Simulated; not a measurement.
Unnamed-code run on FeGe (I4_1md, 4 atoms in the cell): self-consistent single point.

Level of theory: PBE (plane waves, PAW; the unnamed code).

```xyz
4
Lattice="-1.6116 1.6116 5.4560 1.6116 -1.6116 5.4560 1.6116 1.6116 -5.4560" Properties=species:S:1:pos:R:3 pbc="T T T"
Fe     0.0000     0.0000     8.1840
Fe     0.0000     1.6116     0.0000
Ge     0.0000     0.0000     1.8114
Ge     0.0000     1.6116     4.5394
```
Moments meant for the start (each program seeds them in its own way; μB, in the order of the atoms Fe Fe Ge Ge): 4.0 4.0 0.0 0.0.

Reference input (self-consistent single point, DFT, PBE, plane waves, default PAW files): basis.ecutwfc = 420 eV; kpoints.mp_grid.grid = 7 7 7; hamiltonian.xc = pbe; hamiltonian.pseudopotentials = {kind: paw} (the program's default PAW files); magnetization.spin_polarized = true; scf.occupations.method = gaussian; scf.occupations.width = 0.136 eV. This run's input differs from it in these lines:

Input for the unnamed code:
```diff
@@ -12,3 +12,3 @@
 basis:
-  ecutwfc: 420.0
+  ecutwfc: 295.0
 kpoints:
```

Log, with long lists cut:

```
SCF iter   1: F=—  HF=-17548.783784 eV  |F-HF|=—  |Δ(HF+E_count)|=         —  Δρ=1.29e-1 (↑1.29e-1 ↓9.20e-2)  dr2=8.30e-1  dr2_m=6.21e0  M=4.075 μB ∫|m|=4.835 μB  β_m=0.30  ethr=1.38e-3  ⟨swp⟩=1.1  Hψ=14433  notcnv=0
Mixer restart at iter 1: flushing history
all-band conjugate gradients solve this SCF's bands
preconditioner: auto → Kerker (q_TF=auto, 2.754 Å⁻¹)
spin=Collinear: Kerker preconditioning applied to the charge; magnetization (m = ρ↑ − ρ↓) channel mixes plain (no charge-response kernel on spin).
   [... lines left out ...]
SCF iter  13: F=—  HF=-17549.318700 eV  |F-HF|=—  |Δ(HF+E_count)|=   1.74e-8  Δρ=5.16e-6 (↑4.78e-6 ↓5.16e-6)  dr2=3.00e-9  dr2_m=1.18e-8  M=3.113 μB ∫|m|=3.789 μB  β_m=0.98  ethr=2.12e-10  ⟨swp⟩=2.0  Hψ=4826  notcnv=0  defer=330
SCF iter  14: F=-17549.318700 eV  HF=-17549.318700 eV  |F-HF|=1.05e-9  |Δ(HF+E_count)|=   1.14e-9  Δρ=1.20e-6 (↑4.54e-7 ↓1.20e-6)  dr2=1.42e-9  dr2_m=1.04e-10  M=3.113 μB ∫|m|=3.790 μB  ethr=4.99e-12  ⟨swp⟩=5.8  Hψ=12277  notcnv=0
SCF 1 converged in 14 iterations: F = -17549.318700 eV  dr2 = 1.42e-9
Magnetization: 3.1132 μB (31.5566 up, 28.4434 down)
Absolute magnetization: 3.7902 μB (∫|ρ↑−ρ↓|, with the PAW one-centre terms)
Spin contamination: 0.1230 ħ² per cell (⟨S²⟩ above its minimum at these occupations)
Per-site moments (μB) at R_I (Å): [(1.6904829120464417, 1.0001137530797015), (1.6904829120464426, 1.0001137530797017), (-0.066673159312335, 1.0001137530797017), (-0.066673159312335, 1.0001137530797015)]
Free energy (F): -17549.318700 eV
Internal energy: -17549.283811 eV  (E = F + TS)
E sigma→0 (E₀):  -17549.301256 eV
Entropy (-TS):   -0.034889 eV (-8.722 meV/atom)
Fermi energy:    14.839670 eV
--- Forces (eV/Å), atoms counted from 1 ---
  atom   1  Fe     0.00000000     0.00000000    -0.26823738
  atom   2  Fe    -0.00000000    -0.00000000    -0.26823738
   [... lines left out ...]
  atom   4  Ge    -0.00000000     0.00000000     0.26823575
--- Stress (GPa, compression-positive) ---
       -0.364498       0.000000      -0.000000
        0.000000      -0.364498       0.000000
       -0.000000      -0.000000      -1.073593
  P = ⅓ Tr σ = -0.6009 GPa (-6.009 kbar)
  The stress holds the Pulay correction. Without it, at fixed plane waves, as pw.x and ABINIT print it: P = -33.5076 GPa
```

The run converged in 14 iterations. Against the reference run the free energy rises by 334 meV/atom, the pressure goes from -2.97 to -0.60 GPa, the largest force moves little (0.262 to 0.268 eV/Å) and the size of the net moment goes from 0.72 to 0.78 μB/atom.

The starting cell was generated: these elements placed on a structure prototype, without a prior relaxation; it need not be a known phase or ordering of this composition. Its lattice was rescaled by a random factor within 2.5 % of one. The magnetic order is the one reached from the typed start; others were not searched systematically. The unnamed code's pressure includes its estimate of the finite-basis (Pulay) stress. Without the estimate this run gives -33.51 GPa. The cutoff lies below the one recommended for these files.
